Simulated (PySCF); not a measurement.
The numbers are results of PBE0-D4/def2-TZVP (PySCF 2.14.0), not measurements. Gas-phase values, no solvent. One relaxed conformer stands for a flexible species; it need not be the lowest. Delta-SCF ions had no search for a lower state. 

Reference species (SMILES): `O[SiH2]Cl` (H–O–Si–Cl torsion 61°) (neutral, multiplicity 1).

- S1 oscillator strength = 0.002
- vertical ionisation energy (Delta-SCF) = 11.22 eV

Changed species: `O[SiH2]C=S` (H–O–Si–C torsion 0°, O–Si–C–S torsion 0°) (X = thioformyl; the reference has X = chloro).

Q: What does the change do to the S1 oscillator strength and vertical ionisation energy (Delta-SCF)?

A: the S1 oscillator strength hardly moves; the vertical ionisation energy (Delta-SCF) drops by 2.13 eV, to 9.09 eV.
